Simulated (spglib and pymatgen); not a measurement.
# CsLuS$_{2}$ in P6₃/mmc

Space group P6₃/mmc (No. 194); a = b = 3.989 Å, c = 16.057 Å, α = β = 90.00°, γ = 120.00°

```json
[
 {"atom": "Cs", "site": "2c", "symmetry": "-6m2", "x": "0.3333", "y": "0.6667", "z": "0.2500"},
 {"atom": "Lu", "site": "2a", "symmetry": "-3m.", "x": "0.0000", "y": "0.0000", "z": "0.0000"},
 {"atom": "S", "site": "4f", "symmetry": "3m.", "x": "0.6667", "y": "0.3333", "z": "0.0891"}
]
```

**Question.** Expand the sites to the full conventional cell.

**Answer.** 8 atoms, in fractional coordinates:

| atom | x | y | z |
|---|---|---|---|
| Cs | 0.3333 | 0.6667 | 0.2500 |
| Cs | 0.6667 | 0.3333 | 0.7500 |
| Lu | 0.0000 | 0.0000 | 0.0000 |
| Lu | 0.0000 | 0.0000 | 0.5000 |
| S | 0.3333 | 0.6667 | 0.5891 |
| S | 0.3333 | 0.6667 | 0.9109 |
| S | 0.6667 | 0.3333 | 0.0891 |
| S | 0.6667 | 0.3333 | 0.4109 |

The structure is the DFT-relaxed one (GGA, GGA+U or r2SCAN) of Materials Project entry mp-1087532. (spglib and pymatgen; tolerance 0.01 Å.)
